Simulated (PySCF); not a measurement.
Gas-phase reaction: GaBr + 6 NH2 ⇌ GaH3.NH3 + 5 NH + HBr

Energies from PySCF, thermal terms from the rigid-rotor harmonic-oscillator model, ideal gas at 1 bar. † marks an energy on the PBE0/def2-TZVP geometry and frequencies; other levels use their own. MP2 freezes the core. 6-31G* has spherical d functions here. Open shells (unrestricted): NH2 (multiplicity 2), NH (multiplicity 3); the rest are closed-shell singlets. Br, Ga: all electrons, no relativistic terms. Adducts (GaH3.NH3) have no counterpoise correction, and HF, PBE, BLYP, B3LYP and PBE0 lack dispersion. GaH3.NH3: computed as isolated molecules; such fragments, hydroxides, amides, oligomers or adducts are transient or little studied in the gas. MP2 isn't extrapolated to the basis-set limit.

| level | ΔH°(298 K), kJ |
|---|---|
| BLYP/def2-TZVP† | (withheld) |
| HF/6-31G* | 265 |
| MP2/def2-TZVPP† | 635 |
| PBE/def2-SVP | 681 |
| PBE0/def2-TZVP | (withheld) |
| ωB97M-V/def2-TZVP† | (withheld) |
| ωB97X-V/def2-TZVP† | 653 |

### Question
Complete the blanks.

### Answer

- BLYP/def2-TZVP†, ΔH°(298 K), kJ: 727
- PBE0/def2-TZVP, ΔH°(298 K), kJ: 667
- ωB97M-V/def2-TZVP†, ΔH°(298 K), kJ: 653
